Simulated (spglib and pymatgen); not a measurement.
```
HfOs
1.0
    3.24347     0.00000     0.00000
    0.00000     3.24347     0.00000
    0.00000     0.00000     3.24347
Hf Os
1 1
Direct
  0.00000   0.00000   0.00000
  0.50000   0.50000   0.50000
```

**Question.** Compute the reciprocal basis b1, b2, b3 (a_i·b_j = 2π δ_ij).

**Answer.** rows in 1/Å:
```
1.9372  0.0000  0.0000
0.0000  1.9372  0.0000
0.0000  0.0000  1.9372
```

Zone volume 7.270 Å⁻³.

**Question.** Reduce the Γ-centred 14×14×14 Monkhorst–Pack mesh by symmetry and time reversal: how many points are left?

**Answer.** 120 of 2744.

Coordinates from mp-11452 of the Materials Project (computed, not measured). (spglib and pymatgen; tolerance 0.01 Å.)
